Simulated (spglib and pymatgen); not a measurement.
A powder of CeTeCl is tetragonal.

Simulated powder pattern, Cu Kα, λ = 1.54184 Å (kinematic, ideal powder, no thermal factors, no anomalous dispersion; the 18 strongest lines at most, above 1 %, up to 2θ = 90°):

| 2θ (°) | I/Imax (%) |
|---|---|
| 21.51 | 26 |
| 22.53 | 13 |
| 28.09 | 100 |
| 29.38 | 67 |
| 30.14 | 41 |
| 35.66 | 77 |
| 38.34 | 71 |
| 40.15 | 67 |
| 46.00 | 15 |
| 50.52 | 29 |
| 56.72 | 44 |
| 58.08 | 22 |
| 59.62 | 28 |
| 65.74 | 18 |
| 70.05 | 20 |
| 71.76 | 11 |
| 74.33 | 30 |
| 85.56 | 14 |

Question: Index the lines and give the lattice centring and cell parameters.

Answer: Centring P, a = b = 4.492 Å, c = 8.261 Å, α = β = γ = 90.00°. Lines: 21.51° (002), 22.53° (101), 28.09° (110), 29.38° (102), 30.14° (111), 35.66° (112), 38.34° (103), 40.15° (200), 46.00° (202), 50.52° (212), 56.72° (213), 58.08° (220), 59.62° (105), 65.74° (310), 70.05° (312), 71.76° (303), 74.33° (215), 85.56° (323). The structure behind the pattern has space group P4/nmm, origin choice 1 (No. 129); the lines alone need not fix it.

Coordinates from mp-1018667 of the Materials Project (computed, not measured). Analysis: spglib and pymatgen, 0.01 Å.
